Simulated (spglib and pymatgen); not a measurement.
K2GeF6: one structure

The cell below is in an arbitrary setting: basis, origin, orientation and order of atoms are not standard.

```xyz
18
Lattice="-2.6172 -10.5127 0.2953 -5.6585 -8.1017 4.4495 -6.4634 -6.5158 -0.9502" Properties=species:S:1:pos:R:3 pbc="T T T"
F     -7.1241   -14.6105     3.9295
F     -2.8626    -5.4013     1.3882
F    -11.1941   -16.8623     2.2568
F     -5.8004   -12.3962    -0.2282
F     -6.4974    -8.5105     2.6349
F     -7.5194   -10.6099    -0.7849
F     -6.9326    -7.6531    -0.2845
F     -7.1597   -11.3187     1.6284
F     -7.9835   -17.4668     4.5935
F     -4.0071    -8.0316     2.4415
F     -7.5593   -13.7531     1.0101
F    -10.1108   -15.2562     3.9046
Ge    -7.5730   -12.1942     0.0954
Ge   -11.5502   -15.1771     2.8049
K     -8.2196   -16.2699     1.9874
K     -5.0913    -9.6923     0.4602
K    -11.4513   -19.5278     1.5123
K     -9.0684   -12.6752     3.1697
```

Q: Determine the space group and list the independent atoms.

A: Hexagonal, point group 6mm, Pearson symbol hP18; the primitive cell holds 18 atoms. Sites, in one of the equivalent choices of origin:

Space group P6₃mc (No. 186); a = b = 5.6851 Å, c = 9.2268 Å, α = β = 90.00°, γ = 120.00°

```csv
atom,site,symmetry,x,y,z
K,2a,3m.,0.0000,0.0000,0.0973
K,2b,3m.,0.6667,0.3333,0.3734
Ge,2b,3m.,0.3333,0.6667,0.2574
F,6c,.m.,0.0354,0.5177,0.1419
F,6c,.m.,0.1802,0.3604,0.3654
```

Structure: Materials Project mp-14168, relaxed with DFT. Worked out with spglib and pymatgen to 0.01 Å.
